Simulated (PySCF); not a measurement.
Gas-phase reaction: 3 C4H6 (butadiene) ⇌ C3H6 (propylene) + 3 C3H4 (allene)

Method: PySCF energies plus ideal-gas RRHO corrections (1 bar). Table values come from the NASA 1993 polynomials. † marks an energy on the PBE0/def2-TZVP geometry and frequencies; other levels use their own. 6-31G* has spherical d functions here. All species are closed-shell singlets. B3LYP is the form with VWN-RPA correlation.

BLYP/def2-TZVP† gives ΔH°(298 K) = 196.1 kJ.

What does B3LYP/6-31G* give, and where does the table lie?

B3LYP/6-31G*: 232.6 kJ. Table: 262.5 kJ.
